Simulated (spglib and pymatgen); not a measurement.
## CaPdF4 in I4/mcm

```cif
data_Ca4F16Pd4
_chemical_formula_sum 'Ca4 Pd4 F16'
_space_group_name_H-M_alt 'I4/mcm'
_space_group_IT_number 140
_space_group_name_Hall '-I 4 2c'
_cell_length_a 5.54376
_cell_length_b 5.54376
_cell_length_c 10.50993
_cell_angle_alpha 90.000
_cell_angle_beta 90.000
_cell_angle_gamma 90.000
loop_
_atom_site_label
_atom_site_type_symbol
_atom_site_symmetry_multiplicity
_atom_site_Wyckoff_symbol
_atom_site_fract_x
_atom_site_fract_y
_atom_site_fract_z
_atom_site_occupancy
Ca1 Ca 4 a 0.00000 0.00000 0.25000 1
Pd1 Pd 4 d 0.00000 0.50000 0.00000 1
F1 F 16 l 0.17625 0.32375 0.13628 1
```

Q: Do the factor-group analysis of the Γ-point phonons.

A: Point group 4/mmm, 12 atoms in the primitive cell, 36 modes. Γ = 2A1g + 2A2g + B1g + 2B2g + 4Eg + A1u + 4A2u + 3B1u + B2u + 6Eu. Acoustic: A2u + Eu. IR active: 3A2u + 5Eu. Raman active: 2A1g + B1g + 2B2g + 4Eg. Silent: 2A2g + A1u + 3B1u + B2u. (Labels as in phonopy's character tables, standard setting.)

Structure: Materials Project mp-8161, relaxed with DFT. By spglib and pymatgen, symprec 0.01 Å.
